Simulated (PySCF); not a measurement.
C2H5BFNO, SMILES NB1OC[C@@H]1F. Atoms are numbered in the order given.

```xyz
11

N      2.0757    -0.1842    -0.2136
B      0.6940    -0.3227    -0.1152
O     -0.1330    -1.1463    -0.8619
C     -1.3192    -0.5602    -0.2586
C     -0.5125     0.3120     0.7282
F     -0.7431     1.6751     0.6353
H      2.6038     0.4596     0.3602
H      2.6261    -0.6842    -0.9023
H     -1.9687    -1.3377     0.1769
H     -1.8883     0.0424    -0.9853
H     -0.6312     0.0071     1.7814
```

Geometry: B3LYP-D3(BJ)/def2-SVP. The structure was generated by enumeration; whether it is a known compound was not checked. One conformer was computed; it need not be the lowest.

Two levels are set side by side: PBE/pcSseg-1 (PySCF) and HF/pcSseg-1 (PySCF). GIAO shifts against BF3 (¹¹B), CFCl3 (¹⁹F), H2O (¹⁷O), NH3 (¹⁵N), TMS (¹H), TMS (¹³C) at the same level; non-relativistic, no solvent, atoms listed together averaged. Differences are taken from unrounded values.

```tsv
quantity	HF	PBE	PBE minus HF
δ(¹⁵N) of N1 (ppm)	60.1	76.1	16.1
δ(¹¹B) of B2 (ppm)	22.7	19.4	-3.3
δ(¹⁷O) of O3 (ppm)	106.6	166.9	60.3
δ(¹³C) of C4 (ppm)	71.2	83.2	12.0
δ(¹³C) of C5 (ppm)	78.3	88.7	10.4
δ(¹⁹F) of F6 (ppm)	-215.9	-265.7	-49.7
δ(¹H) of H7, H8 (ppm)	3.27	3.10	-0.17
δ(¹H) of H11 (ppm)	4.87	5.28	0.41
```

Rough cost on one machine, each run with all the roots and properties that it gave: HF against PBE within a factor of 2.
